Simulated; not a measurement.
# 1T-GeClBr monolayer in a perpendicular field

What dipole does a perpendicular field induce in the 1T-GeClBr monolayer, and does the gap follow? A positive field points along +c.

Program: an electronic-structure code. Level of theory: plane-wave DFT, PBE-D3(BJ), built-in PAW. Results are calculated unless marked as measured.

### Step 1. The structure

The cell holds 3 atoms: 1 Br, 1 Ge and 1 Cl. Its edges and angles: a = 3.164 Å, b = 3.164 Å, c = 36.384 Å, α = 90.0°, β = 90.0°, γ = 120.0°. Vacuum lies along c.

### Step 2. Relaxing the slab

The starting cell is a guess, so the in-plane lattice and the atoms are relaxed first, with the slab cut off from its images along the normal.

Input file input.yaml:

```yaml
crystal:
  lattice:
    - [3.16364, 0.0, 0.0]
    - [-1.58182, 2.7397926084, 0.0]
    - [0.0, 0.0, 36.3844938969]
  atoms:
    - { symbol: Br, position: [0.6666666667, 0.3333333333, 0.4631093687] }
    - { symbol: Ge, position: [0.0, 0.0, 0.5041833057] }
    - { symbol: Cl, position: [0.3333333333, 0.6666666667, 0.5368906313] }
  periodic: [true, true, false]
kpoints:
  mp_grid: { grid: [12, 12, 1] }
hamiltonian:
  xc: pbe
  dispersion: d3bj
scf:
  occupations: { method: fermi_dirac, width: 0.05 }
  convergence: { dr2_threshold: 1.0e-09 }
relax:
  f_tol: 0.004
  max_steps: 90
  cell: {}
output:
  write_potential: true
  write_density: true
  volumetric_format: npy
```

Command:

```
$ dft run input.yaml --threads 2 --pin off --max-ram 3072MiB --backend cpu --events-out ev --progress --plain --runs-dir out
```

Numbers of over 12 decimals in the logs are rounded to 6 here.

The program printed:

```text
Warning: relax.cell: scf.convergence.dr2_threshold = 1e-9 eV is looser than the 1.86455400553e-10 eV advised for a relaxation that steers and ends on the stress (1e-10 eV for each atom of the cell: 3, times the square of relax.cell.stress_2d_tol = 0.05 N/m over 12.7 Å (the atoms' height at the walk's start and 5 Å past either face), 3.942e-2 GPa, over a crystal's default 0.05). What an SCF threshold leaves in a stress goes as its square root, and in the free energy as the threshold itself, and one threshold admits the most on a small cell: [figures from the program's tests cut] Set scf.convergence.dr2_threshold to 1.86455400553e-10 eV or tighter. [rest of the remark cut]
Engine: dft, x86_64-unknown-linux-gnu
Pseudopotentials: kind: paw
Pseudopotential: Br, paw, valence charge 7, recommended cutoff 420 eV (normal), Br.paw
Pseudopotential: Ge, paw, valence charge 14, recommended cutoff 420 eV (normal), Ge.paw
Pseudopotential: Cl, paw, valence charge 7, recommended cutoff 420 eV (normal), Cl.paw
Functional definition: PBE
  parameter kappa = 0.804
  parameter beta = 0.066725
  exchange = pbe_x(kappa = kappa, mu = beta*pi^2/3)
  correlation = pbe_c(beta = beta)
Crystal: 3 atoms, lattice volume = 315.371 Å³
Basis set: ecut = 420 eV, 6073 PW (Γ), exchange–correlation on 48×48×500 points (8 copies of the dense FFT grid, shifted against one another)
Bands: 18, of which v1, the nominal top of the filled ones, is band 14 counted from 1 (13 counted from 0)
Symmetry: 6 space group operations
Space group: P3m1 (ITA 156), of the structure as read, at distance tolerance 6.8e-5 Å
k-points: 19 of 144 (time reversal used)
Non-local potential: Br, projectors of the file, l = 0: 2, l = 1: 2, l = 2: 2
Non-local potential: Ge, projectors of the file, l = 0: 2, l = 1: 2, l = 2: 3, l = 3: 1
Non-local potential: Cl, projectors of the file, l = 0: 2, l = 1: 2, l = 2: 2
PAW form: soft (Blöchl's): semilocal exchange-correlation on the pseudo side does not see the compensation charge
PAW one-centre angular grid: Br, 110 points (default); XC on 64 Gauss nodes
PAW one-centre angular grid: Ge, 590 points (default); XC on 64 Gauss nodes
PAW one-centre angular grid: Cl, 110 points (default); XC on 64 Gauss nodes
Initial density: superposition of atomic densities (neutral atoms: chi_scale 0, normalization atom), corrected by the library's trained network
Initial wavefunctions: pseudopotential atomic-orbital guess
Functional: x = pbe(κ = 0.804, μ = 0.219515), c = pbe(β = 0.066725)
SCF iter   1: F=—  HF=-8154.866551 eV  |F-HF|=—  |Δ(HF+E_count)|=         —  Δρ=2.42e-3  dr2=1.98e-2  ethr=1.77e-3  ⟨swp⟩=16.9  Hψ=3593  notcnv=0
preconditioner: auto → Resta (q_TF=auto, 1.822 Å⁻¹)  ε∞=1.5  [insulator: Δε(μ)=1.331 eV  Ē_g=12.188 eV  σ=0.050 eV  W_gap=1.00  n_scr=20 (ndim 8)  ℏωp=8.7 eV  f_vac=0.818  D(μ)=0.00/eV (n_scr^D=0)  ε∞_Penn≈1.5  vacuum switching on, ρ_ref=1.1e-2 e/Å³]
SCF iter   2: F=—  HF=-8154.865159 eV  |F-HF|=—  |Δ(HF+E_count)|=   1.39e-3  Δρ=1.37e-3  dr2=6.69e-3  ethr=7.08e-5  ⟨swp⟩=3.7  Hψ=1045  notcnv=0
SCF iter   3: F=—  HF=-8154.868573 eV  |F-HF|=—  |Δ(HF+E_count)|=   3.41e-3  Δρ=1.10e-3  dr2=3.05e-2  ethr=2.39e-5  ⟨swp⟩=4.3  Hψ=906  notcnv=0  recentre
SCF iter   4: F=—  HF=-8154.866250 eV  |F-HF|=—  |Δ(HF+E_count)|=   2.32e-3  Δρ=4.46e-4  dr2=2.28e-3  ethr=2.39e-5  ⟨swp⟩=3.4  Hψ=672  notcnv=0
SCF iter   5: F=—  HF=-8154.866594 eV  |F-HF|=—  |Δ(HF+E_count)|=   3.44e-4  Δρ=8.18e-5  dr2=2.99e-5  ethr=8.16e-6  ⟨swp⟩=3.2  Hψ=568  notcnv=0
SCF iter   6: F=—  HF=-8154.866622 eV  |F-HF|=—  |Δ(HF+E_count)|=   2.81e-5  Δρ=3.48e-5  dr2=5.63e-6  ethr=1.07e-7  ⟨swp⟩=3.3  Hψ=785  notcnv=0
SCF iter   7: F=—  HF=-8154.866621 eV  |F-HF|=—  |Δ(HF+E_count)|=   1.71e-6  Δρ=7.01e-6  dr2=1.71e-7  ethr=2.01e-8  ⟨swp⟩=3.1  Hψ=638  notcnv=0
SCF iter   8: F=—  HF=-8154.866548 eV  |F-HF|=—  |Δ(HF+E_count)|=   7.25e-5  Δρ=2.63e-6  dr2=1.50e-8  ethr=6.10e-10  ⟨swp⟩=3.2  Hψ=800  notcnv=0
SCF iter   9: F=—  HF=-8154.866548 eV  |F-HF|=—  |Δ(HF+E_count)|=   2.14e-8  Δρ=8.00e-7  dr2=2.58e-9  ethr=5.36e-11  ⟨swp⟩=3.6  Hψ=785  notcnv=0
SCF iter  10: F=-8154.866548 eV  HF=-8154.866548 eV  |F-HF|=7.46e-11  |Δ(HF+E_count)|=   6.65e-9  Δρ=1.77e-7  dr2=1.14e-10  ethr=3.57e-12  ⟨swp⟩=13.3  Hψ=3043  notcnv=0
SCF 1 converged in 10 iterations: F = -8154.866548 eV  dr2 = 1.14e-10
  greatest PAW one-centre occupation: 0.999 electrons in one spin orbital (limit 2), on the Ge atom at site 1 (counted from 0), in its partial waves of l = 2
relax step   1: F+E_penalty+E_count = -8154.86654815 eV  Δ(F+E_penalty+E_count) = +0.000e0 eV  max|allowed force component| = 6.986e0 eV/Å  Δτ_max = 0.0000 Å  P = +42.379 N/m  Ω = 315.371 Å³  fix = [c, alpha, beta]  reactions: c +0.000 N/m  (10 SCF iters, accepted)
Crystal: 3 atoms, lattice volume = 330.391 Å³
Basis set: ecut = 420 eV, 6565 PW (Γ), exchange–correlation on 48×48×500 points (8 copies of the dense FFT grid, shifted against one another)
Initial density: handed on by an earlier stage of this run
Initial wavefunctions: those handed on with the density
iter 1 solved again at ethr=9.17e-4 eV; its pass at ethr=3.10e-3 eV (dr2=2.57e-1 eV) is discarded
SCF iter   1: F=—  HF=-8157.648582 eV  |F-HF|=—  |Δ(HF+E_count)|=         —  Δρ=4.80e-3  dr2=2.56e-1  ethr=9.17e-4  ⟨swp⟩=1.9  Hψ=2807  notcnv=0
preconditioner: auto → Resta (q_TF=auto, 1.808 Å⁻¹)  ε∞=1.5  [insulator: Δε(μ)=2.142 eV  Ē_g=11.916 eV  σ=0.050 eV  W_gap=1.00  n_scr=20 (ndim 8)  ℏωp=8.7 eV  f_vac=0.806  D(μ)=0.00/eV (n_scr^D=0)  ε∞_Penn≈1.5  vacuum switching on, ρ_ref=1.0e-2 e/Å³]
SCF iter   2: F=—  HF=-8157.643671 eV  |F-HF|=—  |Δ(HF+E_count)|=   4.91e-3  Δρ=3.42e-3  dr2=3.87e-1  ethr=9.15e-4  ⟨swp⟩=4.5  Hψ=856  notcnv=0
SCF iter   3: F=—  HF=-8157.610500 eV  |F-HF|=—  |Δ(HF+E_count)|=   3.32e-2  Δρ=2.05e-3  dr2=8.71e-2  ethr=9.15e-4  ⟨swp⟩=3.8  Hψ=790  notcnv=0
SCF iter   4: F=—  HF=-8157.602753 eV  |F-HF|=—  |Δ(HF+E_count)|=   7.75e-3  Δρ=1.18e-3  dr2=5.69e-3  ethr=3.11e-4  ⟨swp⟩=3.1  Hψ=531  notcnv=0
SCF iter   5: F=—  HF=-8157.603743 eV  |F-HF|=—  |Δ(HF+E_count)|=   9.90e-4  Δρ=2.99e-4  dr2=5.61e-4  ethr=2.03e-5  ⟨swp⟩=2.8  Hψ=669  notcnv=0
SCF iter   6: F=—  HF=-8157.603712 eV  |F-HF|=—  |Δ(HF+E_count)|=   3.08e-5  Δρ=1.00e-4  dr2=3.63e-5  ethr=2.00e-6  ⟨swp⟩=2.7  Hψ=578  notcnv=0
SCF iter   7: F=—  HF=-8157.603729 eV  |F-HF|=—  |Δ(HF+E_count)|=   1.62e-5  Δρ=1.75e-5  dr2=1.57e-6  ethr=1.30e-7  ⟨swp⟩=3.1  Hψ=729  notcnv=0
SCF iter   8: F=—  HF=-8157.603657 eV  |F-HF|=—  |Δ(HF+E_count)|=   7.12e-5  Δρ=5.44e-6  dr2=2.49e-7  ethr=5.59e-9  ⟨swp⟩=2.9  Hψ=710  notcnv=0
[...]
relax step   6: F+E_penalty+E_count = -8160.03537656 eV  Δ(F+E_penalty+E_count) = -1.024e-1 eV  max|allowed force component| = 4.840e-2 eV/Å  Δτ_max = 0.0648 Å  P = +0.196 N/m  Ω = 449.948 Å³  energy of the carried Pulay correction = -3.625e-3 eV  fix = [c, alpha, beta]  reactions: c +0.000 N/m  (9 SCF iters, accepted)
relax step   7: F+E_penalty+E_count = -8160.03612535 eV  Δ(F+E_penalty+E_count) = -7.488e-4 eV  max|allowed force component| = 2.592e-2 eV/Å  Δτ_max = 0.0099 Å  P = -0.038 N/m  Ω = 453.270 Å³  energy of the carried Pulay correction = -3.699e-3 eV  fix = [c, alpha, beta]  reactions: c -0.000 N/m  (7 SCF iters, accepted)
relax step   8: F+E_penalty+E_count = -8160.03618433 eV  Δ(F+E_penalty+E_count) = -5.898e-5 eV  max|allowed force component| = 2.134e-3 eV/Å  Δτ_max = 0.0028 Å  P = +0.004 N/m  Ω = 453.115 Å³  energy of the carried Pulay correction = -3.695e-3 eV  fix = [c, alpha, beta]  reactions: c +0.000 N/m  (7 SCF iters, accepted)
relax step   9: F+E_penalty+E_count = -8160.11922194 eV  Δ(F+E_penalty+E_count) = -8.304e-2 eV  max|allowed force component| = 3.615e-3 eV/Å  Δτ_max = 0.0000 Å  P = +1.432 N/m  Ω = 453.115 Å³  fix = [c, alpha, beta]  reactions: c +0.000 N/m  stress off target by 1.43e0 N/m on what of the cell is left free  SCF on the basis re-selected at this cell (its energy is not comparable with the rows above)  (9 SCF iters)
relax step  10: F+E_penalty+E_count = -8160.14915205 eV  Δ(F+E_penalty+E_count) = -2.993e-2 eV  max|allowed force component| = 1.574e-2 eV/Å  Δτ_max = 0.0332 Å  P = +0.714 N/m  Ω = 469.522 Å³  energy of the carried Pulay correction = -2.684e-4 eV  fix = [c, alpha, beta]  reactions: c +0.000 N/m  (8 SCF iters, accepted)
relax step  11: F+E_penalty+E_count = -8160.16120949 eV  Δ(F+E_penalty+E_count) = -1.206e-2 eV  max|allowed force component| = 2.808e-2 eV/Å  Δτ_max = 0.0435 Å  P = +0.108 N/m  Ω = 488.119 Å³  energy of the carried Pulay correction = -7.315e-4 eV  fix = [c, alpha, beta]  reactions: c +0.000 N/m  (8 SCF iters, accepted)
relax step  12: F+E_penalty+E_count = -8160.16123698 eV  Δ(F+E_penalty+E_count) = -2.749e-5 eV  max|allowed force component| = 2.965e-2 eV/Å  Δτ_max = 0.0047 Å  P = -0.056 N/m  Ω = 490.530 Å³  energy of the carried Pulay correction = -8.068e-4 eV  fix = [c, alpha, beta]  reactions: c -0.000 N/m  (7 SCF iters, accepted)
relax step  13: F+E_penalty+E_count = -8160.16135661 eV  Δ(F+E_penalty+E_count) = -1.196e-4 eV  max|allowed force component| = 6.345e-4 eV/Å  Δτ_max = 0.0048 Å  P = -0.002 N/m  Ω = 490.334 Å³  energy of the carried Pulay correction = -8.007e-4 eV  fix = [c, alpha, beta]  reactions: c -0.000 N/m  (7 SCF iters, accepted)
iter 1 solved again at ethr=1.63e-6 eV; its pass at ethr=3.10e-3 eV (dr2=4.57e-4 eV) is discarded
SCF iter   1: F=—  HF=-8160.137264 eV  |F-HF|=—  |Δ(HF+E_count)|=         —  Δρ=4.24e-4  dr2=2.53e-5  ethr=1.63e-6  ⟨swp⟩=4.3  Hψ=3725  notcnv=0
preconditioner: auto → Resta (q_TF=auto, 1.693 Å⁻¹)  ε∞=1.5  [insulator: Δε(μ)=2.587 eV  Ē_g=10.087 eV  σ=0.050 eV  W_gap=1.00  n_scr=18 (ndim 8)  ℏωp=7.1 eV  f_vac=0.810  D(μ)=0.00/eV (n_scr^D=0)  ε∞_Penn≈1.5  vacuum switching on, ρ_ref=7.4e-3 e/Å³]
SCF iter   2: F=—  HF=-8160.153835 eV  |F-HF|=—  |Δ(HF+E_count)|=   1.66e-2  Δρ=2.12e-4  dr2=1.05e-5  ethr=9.05e-8  ⟨swp⟩=3.6  Hψ=854  notcnv=0
SCF iter   3: F=—  HF=-8160.159783 eV  |F-HF|=—  |Δ(HF+E_count)|=   5.95e-3  Δρ=9.50e-5  dr2=6.37e-6  ethr=3.75e-8  ⟨swp⟩=2.1  Hψ=539  notcnv=0
SCF iter   4: F=—  HF=-8160.161600 eV  |F-HF|=—  |Δ(HF+E_count)|=   1.82e-3  Δρ=3.08e-5  dr2=6.87e-6  ethr=2.27e-8  ⟨swp⟩=2.1  Hψ=499  notcnv=0
SCF iter   5: F=—  HF=-8160.161807 eV  |F-HF|=—  |Δ(HF+E_count)|=   2.07e-4  Δρ=1.28e-5  dr2=2.86e-7  ethr=2.27e-8  ⟨swp⟩=1.4  Hψ=371  notcnv=0
SCF iter   6: F=—  HF=-8160.161871 eV  |F-HF|=—  |Δ(HF+E_count)|=   6.45e-5  Δρ=2.84e-6  dr2=1.08e-8  ethr=1.02e-9  ⟨swp⟩=2.7  Hψ=524  notcnv=0
SCF iter   7: F=-8160.161880 eV  HF=-8160.161880 eV  |F-HF|=5.15e-7  |Δ(HF+E_count)|=   8.45e-6  Δρ=5.11e-7  dr2=9.97e-10  ethr=3.57e-12  ⟨swp⟩=14.6  Hψ=3366  notcnv=0
SCF 14 converged in 7 iterations: F = -8160.161880 eV  dr2 = 9.97e-10
relax step  14: F+E_penalty+E_count = -8160.16188039 eV  Δ(F+E_penalty+E_count) = -5.238e-4 eV  max|allowed force component| = 6.727e-4 eV/Å  Δτ_max = 0.0000 Å  P = -0.009 N/m  Ω = 490.334 Å³  fix = [c, alpha, beta]  reactions: c -0.000 N/m  stress off target by 8.58e-3 N/m on what of the cell is left free  SCF on the basis re-selected at this cell (its energy is not comparable with the rows above)  (7 SCF iters)
basis re-selected at this cell: Δ(F+E_penalty+E_count) = -5.238e-4 eV, ΔP = -0.007 N/m vs the last step (what re-selecting the basis moved, of the pressure what is left beyond the Pulay correction that the steps carried, after the strain that the cell walked since its last selection, with what the two solves' SCF thresholds leave and, on support functions, any second-order correction that the steps lacked; it is no m [...]
WARN: The input density's exchange-correlation potential varies sharply where the density is thin. Do not read a vacuum level from v_tot or v_xc, or from such a field of the output density. On a cell that repeats whose density bears no net charge and no dipole along the vacuum's axis use v_es (v_loc + v_h of the components); under efield.dipole_correction with no amplitude use v_es + v_field, which holds any external [...]
SCF converged after 7 iterations
Free energy (F): -8160.161880 eV
Harris-Foulkes:  -8160.161880 eV  (|F-HF|=5.15e-7)
Internal energy: -8160.161880 eV  (E = F + TS)
E sigma→0 (E₀):  -8160.161880 eV
Fermi energy:    -5.386524 eV
--- Per-component energies (eV) ---
  E_band       = -521.294960
  E_kinetic    = 400.988446
  E_local      = -43568.235734  (includes V_loc(G=0)·N_el)
  E_nonlocal   = 510.184578
  E_hartree    = 21364.894956
  E_xc         = -445.598118
  E_vxc        = -287.666950  (∫ρ·V_xc dr)
  E_paw        = -4917.648002  (= ΣΔE_a)
  E_vpaw       = -306.354008  (= ΣTr[D̂ρ^β])
  E_aug_tail   = 0.000408  (compensation charges beyond the density's cutoff)
  E_ewald      = 18495.736171
  E_disp       = -0.484586  (pairwise vdW)
  E_smearing   = -0.000000  (= −TS)
  E_closure    = 0.000000  (closes the sum)
  Σ components = -8160.161880   (vs F -8160.161880, Δ=0.00e0)
--- Forces (eV/Å), atoms counted from 1 ---
  atom   1  Br     0.00000000    -0.00000000    -0.00016107
  atom   2  Ge     0.00000000    -0.00000000     0.00067300
  atom   3  Cl    -0.00000000     0.00000000    -0.00051111
  max |Σ_I F_I| component: 8.28e-7 eV/Å
--- 2D stress c σ (N/m, compression-positive) ---
       -0.008576       0.000000       0.000000
        0.000000      -0.008576       0.000000
        0.000000       0.000000      -0.000000
  P = ½ c Tr σ = -0.0086 N/m
--- Band table (eV; the first three rows and the last of 19) ---
  k-point 0: bands = [... 10 lower, -8.4821, -7.8416, -7.8416, -7.2770, -4.1770, -2.8906, -2.8906, -0.5902]
  k-point 1: bands = [... 10 lower, -8.4700, -8.1307, -7.8612, -7.0491, -3.9351, -2.9651, -2.8162, -0.4815]
  k-point 2: bands = [... 10 lower, -8.6431, -8.4100, -7.9185, -6.8256, -3.5775, -2.8608, -2.6325, -0.2368]
  k-point 18: bands = [... 10 lower, -9.8605, -8.4911, -8.3607, -6.8036, -2.4613, -2.2786, -1.8251, 1.8285]
--- Relaxed structure (12 steps of the walk, 12 accepted, 2 SCFs on fresh bases) ---
  F+E_penalty+E_count = -8160.16188039 eV   max|allowed force component| = 6.727e-4 eV/Å   (the final SCF, on the basis selected at the relaxed cell)
  cell:  # Å, volume = 490.3339 Å³
    - [3.944777, 0, 0]
    - [-1.972389, 3.416277, 0]
    - [0, 0, 36.3844938969]
  atoms:
    - { symbol: Br, position: [0.666667, 0.333333, 0.457676] }
    - { symbol: Ge, position: [-2.01323488460656e-19, -4.02646976921316e-19, 0.503364] }
    - { symbol: Cl, position: [0.333333, 0.666667, 0.543143] }
```

Run time: 30 s. Hardware: 2 threads of AMD EPYC 9R45, shared host; peak memory 0.73 GiB; 58 s of CPU time.

Relaxation path:

```csv
step,energy less that of the first step (eV),largest force component (eV/Å),volume (Å³)
1,0.0000,6.9857,315.37
2,-2.7371,4.3400,330.39
3,-4.1505,1.3822,346.22
4,-4.7760,0.4287,379.50
5,-5.0664,0.1058,413.98
6,-5.1688,0.0484,449.95
7,-5.1696,0.0259,453.27
8,-5.1696,0.0021,453.12
9*,-5.2527,0.0036,453.12
10,-5.2826,0.0157,469.52
11,-5.2947,0.0281,488.12
12,-5.2947,0.0296,490.53
13,-5.2948,0.0006,490.33
14*,-5.2953,0.0007,490.33
```

Relaxation steps marked * repeat the geometry before them on a plane-wave basis chosen anew for their cell, so energy and pressure can jump there.

Forces are held to the 6 operations that the run works with; a distortion that breaks them can't arise in this run.

```csv
cell as run,before,after,change
a (Å),3.164,3.945,+24.7 %
b (Å),3.164,3.945,+24.7 %
```

The atoms that moved most (Å, along periodic axes as changes of fractional coordinates times the final cell, across vacuum about the mean position):

```csv
atom,dx,dy,dz,length
Cl3,0.000,0.000,0.228,0.228
Br1,0.000,0.000,-0.198,0.198
Ge2,0.000,0.000,-0.030,0.030
```

The relaxed structure:

```xyz
3
Lattice="3.9448 0.0000 0.0000 -1.9724 3.4163 0.0000 0.0000 0.0000 36.3845" Properties=species:S:1:pos:R:3
Br    1.9724    1.1388   16.6523
Ge    0.0000    0.0000   18.3146
Cl    0.0000    2.2775   19.7620
```

Numbers from this step:

```yaml
gap_on_the_k_mesh: 2.586 eV
```

The lattice constant a goes from 3.164 to 3.945 Å.

[end of part 1 of 2]

[Logs are printed without paths, hosts, clocks, repeated set-up lines and the standing remarks that a program may print on its own settings, such as how far it seeks lower states.]

[Hosts, paths, dates, database ids (printed as entryN), source tags and the programs' standing remarks are cut or masked in the printed files.]

[Maps of the electrostatic potential energy from the program leave out the sawtooth potential of an applied field or a dipole correction, so their vacuum need not be flat; planar profiles and work functions include it.]
